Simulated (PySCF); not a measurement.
Gas-phase reaction: 6 GeHCl + H₂ ⇌ Ge₃H₈ + 3 GeCl₂

Energies from PySCF, thermal terms from the rigid-rotor harmonic-oscillator model, ideal gas at 1 bar. † marks an energy on the PBE0/def2-TZVP geometry and frequencies; other levels use their own. MP2 freezes the core. 6-31G* has spherical d functions here. All species are closed-shell singlets. B3LYP is the form with VWN-RPA correlation. Ge: all electrons, no relativistic terms. GeHCl: computed as isolated molecules; such fragments, hydroxides, amides, oligomers or adducts are transient or little studied in the gas. MP2 isn't extrapolated to the basis-set limit; its ΔH°(298 K) is -646.2 kJ in def2-SVP and -664.1 kJ in def2-TZVPP. The harmonic model lacks anharmonicity and excited electronic states, which grow with temperature; levels with a mode under 35 cm⁻¹ are left out. Internal rotation in Ge₃H₈ is treated as a harmonic vibration of one conformer, which makes the entropy rough.

```json
[
 {"level": "B3LYP/6-31G*", "ΔE electronic, kJ": "-555", "ΔH°(298 K), kJ": "-521", "ΔS°(298 K), J/K": "-441", "ΔG°(1600 K), kJ": "156"},
 {"level": "BLYP/def2-TZVP†", "ΔE electronic, kJ": "-520", "ΔH°(298 K), kJ": "-485", "ΔS°(298 K), J/K": "-444", "ΔG°(1600 K), kJ": "196"},
 {"level": "M06-2X/def2-TZVP†", "ΔE electronic, kJ": "-598", "ΔH°(298 K), kJ": "-564", "ΔS°(298 K), J/K": "-444", "ΔG°(1600 K), kJ": "118"},
 {"level": "MP2/def2-SVP†", "ΔE electronic, kJ": "-681", "ΔH°(298 K), kJ": "-646", "ΔS°(298 K), J/K": "-444", "ΔG°(1600 K), kJ": "35"},
 {"level": "MP2/def2-TZVPP†", "ΔE electronic, kJ": "-699", "ΔH°(298 K), kJ": "-664", "ΔS°(298 K), J/K": "-444", "ΔG°(1600 K), kJ": "17"},
 {"level": "PBE/def2-SVP", "ΔE electronic, kJ": "-641", "ΔH°(298 K), kJ": "-607", "ΔS°(298 K), J/K": "-440", "ΔG°(1600 K), kJ": "69"},
 {"level": "PBE/def2-TZVP†", "ΔE electronic, kJ": "-620", "ΔH°(298 K), kJ": "-586", "ΔS°(298 K), J/K": "-444", "ΔG°(1600 K), kJ": "96"},
 {"level": "PBE0/def2-TZVP", "ΔE electronic, kJ": "-650", "ΔH°(298 K), kJ": "-616", "ΔS°(298 K), J/K": "-444", "ΔG°(1600 K), kJ": "66"},
 {"level": "r2SCAN/def2-TZVP†", "ΔE electronic, kJ": "-678", "ΔH°(298 K), kJ": "-643", "ΔS°(298 K), J/K": "-444", "ΔG°(1600 K), kJ": "38"},
 {"level": "ωB97M-V/def2-TZVP†", "ΔE electronic, kJ": "-612", "ΔH°(298 K), kJ": "-577", "ΔS°(298 K), J/K": "-444", "ΔG°(1600 K), kJ": "104"},
 {"level": "ωB97X-V/def2-TZVP†", "ΔE electronic, kJ": "-650", "ΔH°(298 K), kJ": "-615", "ΔS°(298 K), J/K": "-444", "ΔG°(1600 K), kJ": "66"}
]
```
ΔH° is lowest at MP2/def2-TZVPP† and highest at BLYP/def2-TZVP†. No reference value is set beside these.
